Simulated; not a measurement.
DFT, PBE, plane waves, the program's default PAW files: LiCa2CuN2, atoms displaced (from the phase in space group 136, mp-1222411) (Li2N4Ca4Cu2), 12 atoms, spin-polarised from a ferromagnetic start (1 μB on Cu), ending non-magnetic. Basis and mesh were picked for this test and aren't claimed converged.

| Property | Value |
|---|---|
| cell | 5.30, 5.30, 6.63 Å; 90, 90, 90° |
| distance to the nearest atom | 1.80 to 2.49 Å |
| task | single point |
| k mesh | 4×4×4 |
| hamiltonian.xc | pbe |
| kind of files | paw |
| scf.occupations.method | fermi_dirac |
| scf.occupations.width | 0.05 eV |
| output.forces | true |
| magnetization.spin_polarized | true |
| binding of workers (--pin) | off |
| k-point pools (--kpoint-pools) | 1 |
| memory maximum (--max-ram) | 8GiB |
| accuracy | medium (default) |
| basis.precision | auto (default) |
| basis.xc_grid | 2 (default) |
| scf.eigensolver.kind | auto (default) |
| scf.convergence.dr2_threshold | 1e-07 (default) |
| scf.lower_state_search | light (default) |
| k-points after symmetry (for each spin) | 36 |
| bands at the start | 65 |
| electrons | 104 |
| plane waves at Γ | 3647 |
| cutoff (eV) | 420 |
| FFT grid | 36×36×45 |
| symmetry operations | 1 |

Settings of this run: scf.mixing.algorithm = anderson, scf.mixing.preconditioner = auto, scf.mixing.ndim = 1, scf.algorithm = auto; 4 threads.

```tsv
iteration	dr2 (eV)	Hψ
1	4.51e2	23362
2	7.09e1	14689
3	3.00e0	14897
4	1.86e0	7399
5	6.22e-1	6445
6	5.01e-1	6222
7	2.41e-1	5233
8	1.59e-1	4386
9	9.97e-2	4307
10	6.19e-2	4232
11	3.87e-2	4217
12	2.42e-2	4217
13	1.51e-2	4217
14	9.50e-3	4217
…	…	…
27	3.75e-5	4223
28	2.51e-5	4217
29	1.69e-5	4217
30	1.13e-5	4217
31	7.64e-6	4217
32	5.15e-6	4224
33	3.48e-6	4217
34	2.35e-6	4217
…	…	…
46	2.27e-8	9185
47	1.55e-8	9185
48	1.06e-8	9185
49	7.19e-9	9185
50	4.90e-9	9185
51	3.34e-9	9185
52	2.28e-9	9185
53	1.56e-9	9185
```

It converged after 53 SCF iterations (all cycles of the run, searches included).

**Question.** Which change of one setting makes this cycle converge in far fewer steps?

**Answer.** Several could match; the one computed here: scf.mixing.ndim = not set (20 SCF iterations (all cycles of the run, searches included)) or scf.mixing.ndim = 16 (20 SCF iterations (all cycles of the run, searches included)) or scf.mixing.ndim = 4 (23 SCF iterations (all cycles of the run, searches included)), all else kept. The first change moves the result by: energy under 0.001 meV/atom, forces (largest component) 0.0051 meV/Å, magnetization under 0.001 μB/atom, absolute magnetization under 0.001 μB/atom. Counts are of single runs.

Keys are those of the program.
